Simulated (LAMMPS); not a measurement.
Size series of Al (fcc), shape decahedron, heated in steps.

Level of theory: classical MD, pair style eam/alloy, file NiAlH_jea.eam.alloy, run in LAMMPS.

| atoms | energy above bulk (eV/atom) |
|---|---|
| 100 | 0.541 |
| 247 | 0.381 |
| 383 | 0.330 |
| 1493 | 0.203 |

Q: Fit a straight line, y = a + b x^(-1/3), to these rows (x is the first column, y the second) and predict the run at x = 695.

A: Least squares gives a = -0.031760 and b = 2.637. At x = 695 the fit predicts 0.266 eV/atom. The run itself gave 0.265 eV/atom, so the fit is 0.34 % high.

Caution: the potential EAM-type NiAlH_jea.eam.alloy is made for Ni, Ni3Al and hydrogen in them.
